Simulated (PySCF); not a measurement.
Gas-phase reaction: 2 H2Te + C4H8 (trans-2-butene) ⇌ 2 Te(CH3)2

Computed with PySCF and rigid-rotor harmonic-oscillator thermochemistry at 1 bar. † marks an energy on the PBE0/def2-TZVP geometry and frequencies; other levels use their own. MP2 and CCSD(T) freeze the core. All species are closed-shell singlets. Te: scalar-relativistic def2 core potential, no spin-orbit coupling. MP2 isn't extrapolated to the basis-set limit; its ΔH°(298 K) is -31.7 kJ in def2-SVP and -98.2 kJ in def2-TZVPP. CCSD(T) isn't extrapolated to the basis-set limit. The harmonic model lacks anharmonicity and excited electronic states, which grow with temperature; levels with a mode under 35 cm⁻¹ are left out. Internal rotation in C4H8 (trans-2-butene) is treated as a harmonic vibration of one conformer, which makes the entropy rough. Soft modes under 120 cm⁻¹ make the harmonic entropy rough for Te(CH3)2.

```
level               ΔE electronic, kJ  ΔH°(298 K), kJ  ΔS°(298 K), J/K  ΔG°(2500 K), kJ
------------------  -----------------  --------------  ---------------  ---------------
BLYP/def2-TZVP†                   -81             -46             -120              230
CCSD(T)/def2-SVP†                 -43              -8             -120              268
M06-2X/def2-TZVP†                -122             -87             -120              190
MP2/def2-SVP†                     -67             -32             -120              245
MP2/def2-TZVPP†                  -133             -98             -120              178
PBE/def2-SVP                      -76             -42             -116              223
PBE/def2-TZVP†                   -105             -70             -120              206
PBE0/def2-SVP†                    -77             -42             -120              234
PBE0/def2-TZVP                   -107             -72             -120              204
r2SCAN/def2-TZVP†                -110             -75             -120              202
ωB97X-V/def2-TZVP†               -110             -75             -120              201
```
ΔH° is lowest at MP2/def2-TZVPP† and highest at CCSD(T)/def2-SVP†. No reference value is set beside these.
